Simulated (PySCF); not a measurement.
Gas-phase reaction: CrO₂Cl₂ + 3 O ⇌ CrO₃ + 2 ClO

Computed with PySCF and rigid-rotor harmonic-oscillator thermochemistry at 1 bar. † marks an energy on the PBE0/def2-TZVP geometry and frequencies; other levels use their own. Open shells (unrestricted): O (multiplicity 3), ClO (multiplicity 2); the rest are closed-shell singlets. Spin-orbit splitting is ignored; it lowers the true energy and changes the entropy of O, ClO. Strong static correlation: CrO₃.

ωB97X-V/def2-TZVP† gives ΔH°(298 K) = -338 kJ.

### Question
What do r2SCAN/def2-TZVP†, PBE/def2-SVP, PBE0/def2-QZVP† give?

### Answer
r2SCAN/def2-TZVP†: -344 kJ; PBE/def2-SVP: -428 kJ; PBE0/def2-QZVP†: -326 kJ. For scale, ΔH°(298 K) is -338 kJ at this level, -325 kJ at ωB97M-V/def2-TZVP†, and runs from -1075 to -270 kJ over the 14 levels computed.
